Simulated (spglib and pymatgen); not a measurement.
```cif
data_Au4Er4In2
_chemical_formula_sum 'Er4 In2 Au4'
_space_group_name_H-M_alt 'P4/mbm'
_space_group_IT_number 127
_space_group_name_Hall '-P 4 2ab'
_cell_length_a 7.83550
_cell_length_b 7.83550
_cell_length_c 3.69093
_cell_angle_alpha 90.000
_cell_angle_beta 90.000
_cell_angle_gamma 90.000
loop_
_atom_site_label
_atom_site_type_symbol
_atom_site_symmetry_multiplicity
_atom_site_Wyckoff_symbol
_atom_site_fract_x
_atom_site_fract_y
_atom_site_fract_z
_atom_site_occupancy
Er1 Er 4 h 0.16958 0.33042 0.50000 1
In1 In 2 a 0.00000 0.00000 0.00000 1
Au1 Au 4 g 0.37119 0.12881 0.00000 1
```

Problem. What layers does a cut along (100) meet, and what is the surface unit cell?

Solution. Surface mesh 3.691 Å × 7.835 Å, angle 90.0°, area 28.92 Å². The stacking repeats (up to a lateral shift) every 7.836 Å. Layers (atoms within 0.1 Å grouped), per mesh:

```json
[
 {"layer": "1", "height (Å)": "0.00", "atoms": "Er", "gap to next (Å)": "0.32"},
 {"layer": "2", "height (Å)": "0.32", "atoms": "Au", "gap to next (Å)": "1.01"},
 {"layer": "3", "height (Å)": "1.33", "atoms": "In", "gap to next (Å)": "1.01"},
 {"layer": "4", "height (Å)": "2.34", "atoms": "Au", "gap to next (Å)": "0.32"},
 {"layer": "5", "height (Å)": "2.66", "atoms": "Er", "gap to next (Å)": "1.26"},
 {"layer": "6", "height (Å)": "3.92", "atoms": "Er", "gap to next (Å)": "0.32"},
 {"layer": "7", "height (Å)": "4.24", "atoms": "Au", "gap to next (Å)": "1.01"},
 {"layer": "8", "height (Å)": "5.25", "atoms": "In", "gap to next (Å)": "1.01"},
 {"layer": "9", "height (Å)": "6.26", "atoms": "Au", "gap to next (Å)": "0.32"},
 {"layer": "10", "height (Å)": "6.58", "atoms": "Er", "gap to next (Å)": "1.26"}
]
```

Coordinates from mp-1079059 of the Materials Project (computed, not measured). (spglib and pymatgen; tolerance 0.01 Å.)
